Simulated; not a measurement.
# O on Ag(111): change of the work function, part 3 of 4

Wanted: Δφ(θ) for O/Ag(111), starting from the bridge site.

Plane-wave DFT, PBE, built-in PAW (the session's first sound run).

So far, work function, upper face (eV): step 2 (the clean slab) 4.47; step 3 (17 atoms, coverage 0.25 ML, cell 2x2) 5.71.

## Step 4: The covered slab, k-mesh 6×6×1, coverage 0.5 ML

System of this step: Ag8O (O/Ag(111)). The cell holds 18 atoms: 16 Ag and 2 O. Its edges and angles: a = 5.784 Å, b = 5.784 Å, c = 26.698 Å, α = 90.0°, β = 90.0°, γ = 60.0°. Vacuum lies along c.

Another coverage, to see how the dipoles act on each other as their distance changes.

input.yaml reads:

```yaml
crystal:
  lattice:
    - [5.7841334702, 1.0e-10, 0.0]
    - [2.892066735, 5.0092065241, 0.0]
    - [0.0, 0.0, 26.6978243172]
  atoms:
    - { symbol: Ag, position: [0.0, 0.0, 0.3371061212] }
    - { symbol: Ag, position: [0.1666666667, 0.1666666667, 0.4255538754] }
    - { symbol: Ag, position: [0.3333333333, 0.3333333333, 0.5150248523] }
    - { symbol: Ag, position: [0.0, 0.0, 0.6053392616] }
    - { symbol: Ag, position: [0.0, 0.5, 0.3371061212] }
    - { symbol: Ag, position: [0.1666666667, 0.6666666667, 0.4255538754] }
    - { symbol: Ag, position: [0.3333333333, 0.8333333333, 0.5150248523] }
    - { symbol: Ag, position: [0.0, 0.5, 0.6053392616] }
    - { symbol: Ag, position: [0.5, 0.0, 0.3371061212] }
    - { symbol: Ag, position: [0.6666666667, 0.1666666667, 0.4255538754] }
    - { symbol: Ag, position: [0.8333333333, 0.3333333333, 0.5150248523] }
    - { symbol: Ag, position: [0.5, 0.0, 0.6053392616] }
    - { symbol: Ag, position: [0.5, 0.5, 0.3371061212] }
    - { symbol: Ag, position: [0.6666666667, 0.6666666667, 0.4255538754] }
    - { symbol: Ag, position: [0.8333333333, 0.8333333333, 0.5150248523] }
    - { symbol: Ag, position: [0.5, 0.5, 0.6053392616] }
    - { symbol: O, position: [0.25, 0.0, 0.6628938788] }
    - { symbol: O, position: [0.75, 0.0, 0.6628938788] }
kpoints:
  mp_grid: { grid: [6, 6, 1] }
hamiltonian:
  xc: pbe
scf:
  occupations: { method: fermi_dirac, width: 0.1 }
  convergence: { dr2_threshold: 1.0e-08 }
efield:
  axis: 3
  dipole_correction: true
  ramp_position: 0.97
  ramp_width: 0.06
relax:
  f_tol: 0.02
  max_steps: 60
  constraints: [{ sites: [0, 1, 4, 5, 8, 9, 12, 13] }]
output:
  bader: true
  dos: { projected: true, e_range: [-8, 4] }
  write_potential: true
  write_density: true
  volumetric_format: npy
```

Started as:

```sh
$ dft run input.yaml --threads 4 --pin off --max-ram 12288MiB --backend cpu --events-out ev --progress --plain --runs-dir out
```

Numbers of over 12 decimals in the logs are rounded to 6 here.

Log:

```text
[...]
Crystal: 18 atoms, lattice volume = 773.541 Å³
Basis set: ecut = 420 eV, 15221 PW (Γ), exchange–correlation on 80×80×360 points (8 copies of the dense FFT grid, shifted against one another)
Bands: 190, of which v1, the nominal top of the filled ones, is band 158 counted from 1 (157 counted from 0)
Symmetry: 4 space group operations
[...]
k-points: 13 of 36 (time reversal used)
[...]
SCF iter   1: F=—  HF=-122574.631843 eV  |F-HF|=—  |Δ(HF+E_count)|=         —  Δρ=4.74e-3  dr2=1.17e0  ethr=1.77e-3  p=-0.477 e·Å  D=-1.12e-1 V/Å  ΔV_dip=2.98 eV  dr2_dipole=4.55e-1  V_vac-E_F(+/−)=7.30/4.32 eV  ⟨swp⟩=7.1  Hψ=9927  notcnv=0  defer=193
[...]
SCF iter  11: F=-122574.637815 eV  HF=-122574.637815 eV  |F-HF|=7.90e-9  |Δ(HF+E_count)|=   4.84e-8  Δρ=4.15e-7  dr2=1.62e-9  ethr=3.16e-12  p=-0.455 e·Å  D=-1.07e-1 V/Å  ΔV_dip=2.84 eV  dr2_dipole=4.74e-11  V_vac-E_F(+/−)=7.31/4.47 eV  ⟨swp⟩=8.4  Hψ=14504  notcnv=0
SCF 1 converged in 11 iterations: F = -122574.637815 eV  dr2 = 1.62e-9
[...]
relax step   1: F+E_penalty+E_count = -122574.63781512 eV  Δ(F+E_penalty+E_count) = +0.000e0 eV  max|allowed force component| = 9.085e-1 eV/Å  Δτ_max = 0.0000 Å  (11 SCF iters, accepted)
[...]
SCF iter  12: F=-122574.772737 eV  HF=-122574.772736 eV  |F-HF|=9.94e-8  |Δ(HF+E_count)|=   1.34e-7  Δρ=4.47e-7  dr2=1.19e-9  ethr=3.16e-12  p=-0.374 e·Å  D=-8.76e-2 V/Å  ΔV_dip=2.34 eV  dr2_dipole=1.50e-10  V_vac-E_F(+/−)=6.81/4.48 eV  ⟨swp⟩=14.2  Hψ=16629  notcnv=0
SCF 2 converged in 12 iterations: F = -122574.772737 eV  dr2 = 1.19e-9
relax step   2: F+E_penalty+E_count = -122574.77273652 eV  Δ(F+E_penalty+E_count) = -1.349e-1 eV  max|allowed force component| = 3.078e-1 eV/Å  Δτ_max = 0.1838 Å  (12 SCF iters, accepted)
SCF iter   1: F=—  HF=-122574.820160 eV  |F-HF|=—  |Δ(HF+E_count)|=         —  Δρ=1.82e-3  dr2=6.46e-2  ethr=7.55e-4  p=-0.374 e·Å  D=-8.76e-2 V/Å  ΔV_dip=2.34 eV  dr2_dipole=2.36e-2  V_vac-E_F(+/−)=6.81/4.47 eV  ⟨swp⟩=4.2  Hψ=5248  notcnv=0  defer=238
[...]
SCF iter  10: F=-122574.813202 eV  HF=-122574.813202 eV  |F-HF|=1.56e-7  |Δ(HF+E_count)|=   5.44e-8  Δρ=6.92e-7  dr2=6.50e-9  ethr=3.16e-12  p=-0.357 e·Å  D=-8.35e-2 V/Å  ΔV_dip=2.23 eV  dr2_dipole=9.04e-12  V_vac-E_F(+/−)=6.71/4.48 eV  ⟨swp⟩=12.3  Hψ=17570  notcnv=0
SCF 3 converged in 10 iterations: F = -122574.813202 eV  dr2 = 6.50e-9
relax step   3: F+E_penalty+E_count = -122574.81320205 eV  Δ(F+E_penalty+E_count) = -4.047e-2 eV  max|allowed force component| = 1.974e-1 eV/Å  Δτ_max = 0.0736 Å  (10 SCF iters, accepted)
[...]
relax step   4: F+E_penalty+E_count = -122575.04324723 eV  Δ(F+E_penalty+E_count) = -2.300e-1 eV  max|allowed force component| = 6.186e-1 eV/Å  Δτ_max = 0.1825 Å  (11 SCF iters, accepted)
[...]
relax step   5: F+E_penalty+E_count = -122575.39665298 eV  Δ(F+E_penalty+E_count) = -3.534e-1 eV  max|allowed force component| = 3.536e-1 eV/Å  Δτ_max = 0.1988 Å  (11 SCF iters, accepted)
[...]
relax step   6: F+E_penalty+E_count = -122575.55477293 eV  Δ(F+E_penalty+E_count) = -1.581e-1 eV  max|allowed force component| = 3.088e-1 eV/Å  Δτ_max = 0.1947 Å  (11 SCF iters, accepted)
[...]
relax step   7: F+E_penalty+E_count = -122575.65688692 eV  Δ(F+E_penalty+E_count) = -1.021e-1 eV  max|allowed force component| = 2.306e-1 eV/Å  Δτ_max = 0.2000 Å  (11 SCF iters, accepted)
[...]
relax step   8: F+E_penalty+E_count = -122575.67237237 eV  Δ(F+E_penalty+E_count) = -1.549e-2 eV  max|allowed force component| = 2.185e-1 eV/Å  Δτ_max = 0.0976 Å  (11 SCF iters, accepted)
SCF iter   1: F=—  HF=-122575.689034 eV  |F-HF|=—  |Δ(HF+E_count)|=         —  Δρ=2.27e-3  dr2=4.28e-2  ethr=4.57e-4  p=-0.345 e·Å  D=-8.07e-2 V/Å  ΔV_dip=2.15 eV  dr2_dipole=8.06e-3  V_vac-E_F(+/−)=6.68/4.53 eV  ⟨swp⟩=3.2  Hψ=4527  notcnv=0  defer=251
[...]
SCF iter  10: F=-122575.680484 eV  HF=-122575.680483 eV  |F-HF|=1.56e-7  |Δ(HF+E_count)|=   4.91e-8  Δρ=8.31e-7  dr2=6.06e-9  ethr=3.16e-12  p=-0.358 e·Å  D=-8.37e-2 V/Å  ΔV_dip=2.23 eV  dr2_dipole=3.39e-11  V_vac-E_F(+/−)=6.75/4.52 eV  ⟨swp⟩=14.9  Hψ=17875  notcnv=0
SCF 9 converged in 10 iterations: F = -122575.680484 eV  dr2 = 6.06e-9
relax step   9: F+E_penalty+E_count = -122575.68048352 eV  Δ(F+E_penalty+E_count) = -8.111e-3 eV  max|allowed force component| = 1.323e-2 eV/Å  Δτ_max = 0.0484 Å  (10 SCF iters, accepted)
[...]
SCF converged after 10 iterations
Free energy (F): -122575.680484 eV
[...]
Internal energy: -122575.396937 eV  (E = F + TS)
E sigma→0 (E₀):  -122575.538710 eV
Entropy (-TS):   -0.283546 eV (-15.753 meV/atom)
Fermi energy:    2.646470 eV
Dipole field:    D = -0.083660 V/Å  (p = -0.357635 e·Å, saw-weighted, corrected)
Work function:   Φ+ = 6.7517 eV   Φ− = 4.5181 eV
[...]
--- Forces (eV/Å), atoms counted from 1 ---
  atom   1  Ag     0.00000000    -0.02780408    -0.15199992
  atom   2  Ag     0.00000000    -0.07312090     0.12579366
  atom   3  Ag    -0.00000000     0.00513000     0.00138717
  atom   4  Ag    -0.00000000     0.00940278    -0.00297062
  atom   5  Ag    -0.00000000     0.02852777    -0.13564069
  atom   6  Ag    -0.00000000     0.05840131     0.15459883
  atom   7  Ag    -0.00000000     0.00203553     0.01322536
  atom   8  Ag     0.00000000    -0.00768443     0.00414894
  atom   9  Ag     0.00000000    -0.02780408    -0.15199992
  atom  10  Ag     0.00000000    -0.07312090     0.12579366
  atom  11  Ag    -0.00000000     0.00513000     0.00138717
  atom  12  Ag    -0.00000000     0.00940278    -0.00297062
  atom  13  Ag    -0.00000000     0.02852777    -0.13564069
  atom  14  Ag    -0.00000000     0.05840131     0.15459883
  atom  15  Ag    -0.00000000     0.00203553     0.01322536
  atom  16  Ag     0.00000000    -0.00768443     0.00414894
  atom  17  O     -0.00000000     0.00512148    -0.00855036
  atom  18  O     -0.00000000     0.00512148    -0.00855036
  max |Σ_I F_I| component: 1.89e-5 eV/Å
--- Band table (eV; the first three rows and the last of 13) ---
  k-point 0: bands = [... 154 lower, 2.1695, 2.6963, 2.9090, 2.9697, 2.9726, 3.6801, 3.7067, 3.7622, ... 28 higher]
  k-point 1: bands = [... 154 lower, 1.9803, 2.4332, 2.6844, 2.7333, 2.7499, 2.8780, 3.4913, 3.7165, ... 28 higher]
  k-point 2: bands = [... 154 lower, 1.9726, 1.9827, 2.4999, 2.5715, 2.8470, 3.1520, 3.4360, 3.7459, ... 28 higher]
  k-point 12: bands = [... 154 lower, 1.5299, 1.7119, 1.7797, 2.3632, 2.5926, 3.1758, 3.8671, 4.0781, ... 28 higher]
--- Relaxed structure (9 steps of the walk, 9 accepted, 0 SCFs on fresh bases) ---
  F+E_penalty+E_count = -122575.68048352 eV   max|allowed force component| = 1.323e-2 eV/Å
  atoms:
    - { symbol: Ag, position: [0.0, 0.0, 0.337106] }
    - { symbol: Ag, position: [0.166667, 0.166667, 0.425554] }
    - { symbol: Ag, position: [0.335284, 0.329433, 0.514216] }
    - { symbol: Ag, position: [0.014718, -0.029436, 0.609420] }
    - { symbol: Ag, position: [0.0, 0.5, 0.337106] }
    - { symbol: Ag, position: [0.166667, 0.6666666667, 0.425554] }
    - { symbol: Ag, position: [0.334120, 0.831759, 0.516637] }
    - { symbol: Ag, position: [-0.00191085, 0.503822, 0.603037] }
    - { symbol: Ag, position: [0.5, 0, 0.337106] }
    - { symbol: Ag, position: [0.666667, 0.1666666667, 0.425554] }
    - { symbol: Ag, position: [0.835284, 0.329433, 0.514216] }
    - { symbol: Ag, position: [0.514718, -0.029436, 0.609420] }
    - { symbol: Ag, position: [0.500000, 0.500000, 0.337106] }
    - { symbol: Ag, position: [0.666667, 0.666667, 0.425554] }
    - { symbol: Ag, position: [0.834120, 0.831759, 0.516637] }
    - { symbol: Ag, position: [0.498089, 0.503822, 0.603037] }
    - { symbol: O, position: [0.163373, 0.173254, 0.651865] }
    - { symbol: O, position: [0.663373, 0.173254, 0.651865] }
--- Bader charges: 18 sites ---
  site symbol  charge [e]  shift [e]
     0     Ag     -0.0265     0.0000
     1     Ag      0.0272     0.0000
     2     Ag      0.0167     0.0000
     3     Ag      0.4505     0.0006
     4     Ag     -0.0180     0.0000
     5     Ag      0.0218     0.0000
     6     Ag      0.0113     0.0000
     7     Ag      0.2557     0.0003
     8     Ag     -0.0265     0.0000
     9     Ag      0.0272     0.0000
    10     Ag      0.0167     0.0000
    11     Ag      0.4505     0.0006
    12     Ag     -0.0180     0.0000
    13     Ag      0.0218     0.0000
    14     Ag      0.0113     0.0000
    15     Ag      0.2557     0.0003
    16      O     -0.7388     0.0009
    17      O     -0.7388     0.0009
  estimated error of the sums over rays = 4.5e-4 e
```

Run time: 11 min. Hardware: 4 threads of Arm Neoverse V1, shared host; peak memory 3.9 GiB; 41 min of CPU time.

Step by step:

| step | energy less that of the first step (eV) | largest force component (eV/Å) |
| --- | --- | --- |
| 1 | 0.0000 | 0.9085 |
| 2 | -0.1349 | 0.3078 |
| 3 | -0.1754 | 0.1974 |
| 4 | -0.4054 | 0.6186 |
| 5 | -0.7588 | 0.3536 |
| 6 | -0.9170 | 0.3088 |
| 7 | -1.0191 | 0.2306 |
| 8 | -1.0346 | 0.2185 |
| 9 | -1.0427 | 0.0132 |

The run keeps the 4 symmetry operations that it works with, so distortions that break them were not tested.

The atoms that moved most (Å):

| atom | dx | dy | dz | length |
| --- | --- | --- | --- | --- |
| O18 | 0.000 | 0.868 | -0.294 | 0.916 |
| O17 | 0.000 | 0.868 | -0.294 | 0.916 |
| Ag12 | 0.000 | -0.147 | 0.109 | 0.183 |
| Ag4 | 0.000 | -0.147 | 0.109 | 0.183 |
| Ag8 | 0.000 | 0.019 | -0.061 | 0.064 |
| Ag16 | 0.000 | 0.019 | -0.061 | 0.064 |
| Ag7 | 0.000 | -0.008 | 0.043 | 0.044 |
| Ag15 | 0.000 | -0.008 | 0.043 | 0.044 |

Final coordinates:

```xyz
18
Lattice="5.7841 0.0000 0.0000 2.8921 5.0092 0.0000 0.0000 0.0000 26.6978" Properties=species:S:1:pos:R:3
Ag    0.0000    0.0000    9.0000
Ag    1.4460    0.8349   11.3614
Ag    2.8921    1.6502   13.7285
Ag    0.0000   -0.1475   16.2702
Ag    1.4460    2.5046    9.0000
Ag    2.8921    3.3395   11.3614
Ag    4.3381    4.1665   13.7931
Ag    1.4460    2.5237   16.0998
Ag    2.8921    0.0000    9.0000
Ag    4.3381    0.8349   11.3614
Ag    5.7841    1.6502   13.7285
Ag    2.8921   -0.1475   16.2702
Ag    4.3381    2.5046    9.0000
Ag    5.7841    3.3395   11.3614
Ag    7.2302    4.1665   13.7931
Ag    4.3381    2.5237   16.0998
O     1.4460    0.8679   17.4034
O     4.3381    0.8679   17.4034
```

Numbers from this step:

| Item | Value |
| --- | --- |
| energy at zero smearing | -122575.5387 eV |
| work function, upper face | 6.752 eV |
| work function, lower face | 4.518 eV |
| dipole along the normal | -0.3576 e·Å |
| step between the vacuum levels | 2.234 eV |

The density of states has structure finer than the step of the table below, so its rows give means over 0.25 eV, whole bins alone (the curve runs from -8 to 1.98 eV). Peaks (eV: height): -5.020: 71.4, -4.600: 71.4, -4.360: 67.2, -4.300: 79.7, -3.100: 67.6, -3.010: 77.7, -2.860: 67.1.

Density of states against energy, zero at the Fermi level; means over each step:

energy (eV), density of states (states/eV a cell) and a bar:
```
    -7.50        0.0 
    -7.25        0.3 
    -7.00        1.2 #
    -6.75        1.3 #
    -6.50        1.6 #
    -6.25        5.9 ###
    -6.00       27.9 #############
    -5.75       48.0 #######################
    -5.50       44.1 #####################
    -5.25       40.9 ###################
    -5.00       43.2 ####################
    -4.75       42.9 ####################
    -4.50       55.8 ##########################
    -4.25       52.1 ########################
    -4.00       45.7 ######################
    -3.75       50.7 ########################
    -3.50       51.9 ########################
    -3.25       49.2 #######################
    -3.00       63.8 ##############################
    -2.75       23.8 ###########
    -2.50        6.2 ###
    -2.25        4.8 ##
    -2.00        8.3 ####
    -1.75        7.6 ####
    -1.50        9.3 ####
    -1.25        8.5 ####
    -1.00        7.3 ###
    -0.75        6.2 ###
    -0.50        3.4 ##
    -0.25        8.6 ####
     0.00        9.2 ####
     0.25        5.0 ##
     0.50        6.1 ###
     0.75        1.1 #
     1.00        6.5 ###
     1.25        6.2 ###
     1.50        5.8 ###
     1.75        5.1 ##
```

Projected DOS per atom over height of the atomic layer and energy from the Fermi level. Layers: Ag4 Ag4 Ag4 Ag4 O2 from below.

Values in states/eV, 22 rows by 5 columns, each cell a mean:
```
0.14 0.19 0.15 0.14 0.12
0.26 0.19 0.20 0.22 0.21
0.16 0.12 0.11 0.14 0.13
0.19 0.20 0.14 0.23 0.51
0.33 0.32 0.31 0.38 1.37
0.21 0.14 0.16 0.23 0.66
0.23 0.19 0.15 0.49 1.62
0.26 0.25 0.21 0.51 1.45
0.21 0.20 0.33 0.61 1.14
0.24 0.19 0.22 0.46 0.49
2.04 2.01 2.04 1.99 0.27
3.95 3.26 2.93 3.08 0.40
4.03 2.62 3.25 3.10 0.48
3.71 2.58 2.74 2.65 0.48
3.23 3.51 3.40 2.42 0.58
2.24 2.21 2.88 3.06 1.02
2.49 3.49 2.76 2.16 0.83
0.83 2.65 2.25 1.72 0.73
0.06 0.23 0.23 0.13 0.06
0.04 0.14 0.11 0.02 0.01
0.01 0.03 0.02 0.00 0.00
0.00 0.00 0.00 0.00 0.00
```
Columns: height of the atomic layer (Å) from 9 to 17.4 (not evenly spaced); rows upwards: energy from the Fermi level (eV) from -7.96 to 1.95.

The relaxation took 9 steps and lowered the energy by 1.0 eV; the largest force on the free atoms ends at 0.013 eV/Å.

The covered face has 6.75 eV, +2.28 eV against the clean one; the bare back face has moved by +0.07 eV, a measure of how thin the slab is.

## Step 5: Adsorbate added, k-mesh 12×12×1, coverage 1 ML

System of this step: Ag4O (O/Ag(111)). The cell holds 5 atoms: 4 Ag and 1 O. Its edges and angles: a = 2.892 Å, b = 2.892 Å, c = 26.698 Å, α = 90.0°, β = 90.0°, γ = 60.0°. Vacuum lies along c.

Another coverage, to see how the dipoles act on each other as their distance changes.

input.yaml, the sections that differ from step 4:

```yaml
crystal:
  lattice:
    - [2.8920667351, 0.0, 0.0]
    - [1.4460333675, 2.504603262, 0.0]
    - [0.0, 0.0, 26.6978243172]
  atoms:
    - { symbol: Ag, position: [0.0, 0.0, 0.3371061212] }
    - { symbol: Ag, position: [0.3333333333, 0.3333333333, 0.4255538754] }
    - { symbol: Ag, position: [0.6666666667, 0.6666666667, 0.5150248523] }
    - { symbol: Ag, position: [0.0, 0.0, 0.6053392616] }
    - { symbol: O, position: [0.5, 0.0, 0.6628938788] }
kpoints:
  mp_grid: { grid: [12, 12, 1] }
relax:
  f_tol: 0.02
  max_steps: 60
  constraints: [{ sites: [0, 1] }]
output:
  bader: true
  write_potential: true
  write_density: true
  volumetric_format: npy
# hamiltonian, scf, efield: as in step 4
```

Log:

```text
[...]
Crystal: 5 atoms, lattice volume = 193.385 Å³
Basis set: ecut = 420 eV, 3785 PW (Γ), exchange–correlation on 40×40×360 points (8 copies of the dense FFT grid, shifted against one another)
Bands: 50, of which v1, the nominal top of the filled ones, is band 41 counted from 1 (40 counted from 0)
Symmetry: 2 space group operations
[...]
- { symbol: Ag, position: [-0.000934964, 0.00186993, 0.604785] }
    - { symbol: O, position: [0.331908, 0.336185, 0.654044] }
--- Bader charges: 5 sites ---
  site symbol  charge [e]  shift [e]
     0     Ag     -0.0221     0.0000
     1     Ag      0.0182     0.0000
     2     Ag      0.0114     0.0000
     3     Ag      0.5670     0.0014
     4      O     -0.5745     0.0014
  estimated error of the sums over rays = 2.1e-4 e
[key lines of the parts left out:]
SCF converged after 11 iterations
Free energy (F): -30925.379014 eV
Fermi energy:    2.356345 eV
Dipole field:    D = -0.145877 V/Å  (p = -0.155901 e·Å, saw-weighted, corrected)
Work function:   Φ+ = 8.3282 eV   Φ− = 4.4336 eV
```

The job ended after 100 s (4 threads; peak memory 0.66 GiB).

Step by step:

| step | energy less that of the first step (eV) | largest force component (eV/Å) |
| --- | --- | --- |
| 1 | 0.0000 | 0.9174 |
| 2 | -0.0470 | 0.6362 |
| 3 | -0.0686 | 0.2198 |
| 4 | -0.0838 | 0.1593 |
| 5 | -0.1278 | 0.3348 |
| 6 | -0.1773 | 0.1265 |
| 7 | -0.1920 | 0.0344 |
| 8 | -0.1957 | 0.0286 |
| 9 | -0.1966 | 0.0189 |

Forces are held to the 2 operations that the run works with; a distortion that breaks them can't arise in this run.

The atoms that moved most (Å):

| atom | dx | dy | dz | length |
| --- | --- | --- | --- | --- |
| O5 | 0.000 | 0.842 | -0.236 | 0.875 |
| Ag4 | 0.000 | 0.005 | -0.015 | 0.016 |
| Ag3 | 0.000 | 0.006 | 0.012 | 0.013 |

The relaxed structure:

```cif
data_structure
_symmetry_space_group_name_H-M 'P 1'
_symmetry_Int_Tables_number 1
_cell_length_a 2.8921
_cell_length_b 2.8921
_cell_length_c 26.6978
_cell_angle_alpha 90.000
_cell_angle_beta 90.000
_cell_angle_gamma 60.000
_cell_volume 193.39
loop_
_atom_site_label
_atom_site_type_symbol
_atom_site_fract_x
_atom_site_fract_y
_atom_site_fract_z
_atom_site_occupancy
Ag1 Ag 0.00000 0.00000 0.33711 1
Ag2 Ag 0.33333 0.33333 0.42555 1
Ag3 Ag 0.66544 0.66912 0.51546 1
Ag4 Ag 0.99907 0.00187 0.60479 1
O5 O 0.33191 0.33618 0.65404 1
```

The relaxation took 9 steps and lowered the energy by 0.20 eV; the largest force on the free atoms ends at 0.019 eV/Å.

The covered face has 8.33 eV, +3.86 eV against the clean one; the bare back face has moved by -0.02 eV, a measure of how thin the slab is.

## Step 6: Work function against coverage

This step: plane-wave DFT, PBE, built-in PAW; work function against coverage.

The runs are now put side by side.

This step gave:

- work function of the clean face: 4.469 eV
- largest change of the work function: 3.859 eV

Work function of the covered face against coverage:

| coverage (adsorbates/nm²) | work function of the covered face (eV) |
| --- | --- |
| 0.00 | 4.47 |
| 3.45 | 5.71 |
| 6.90 | 6.75 |
| 13.81 | 8.33 |

The dipole per adsorbate comes from the change of the cell's dipole. Coverage, by row:

| coverage (1/nm²) | coverage (ML) | work function (eV) | change (eV) | dipole per adsorbate, positive end outwards (debye) | mean height of the added atoms over the highest substrate atom (Å) |
| --- | --- | --- | --- | --- | --- |
| 3.451 | 0.25 | 5.71 | 1.24 | -0.922 | 1.233 |
| 6.903 | 0.5 | 6.752 | 2.282 | -0.851 | 1.133 |
| 13.81 | 1 | 8.328 | 3.859 | -0.745 | 1.315 |

(Part 3 of 4 ends here.)

[Logs are printed without paths, hosts, clocks, repeated set-up lines and the standing remarks that a program may print on its own settings, such as how far it seeks lower states.]

[Hosts, paths, dates, database ids (printed as entryN), source tags and the programs' standing remarks are cut or masked in the printed files.]

[Maps of the electrostatic potential energy from the program leave out the sawtooth potential of an applied field or a dipole correction, so their vacuum need not be flat; planar profiles and work functions include it.]

[The density of states shown here was stored with 400 of the rows of the run's finer table, so its peaks can read low, often by over a quarter, or be missed, and its means over a window can be off by a tenth or more.]
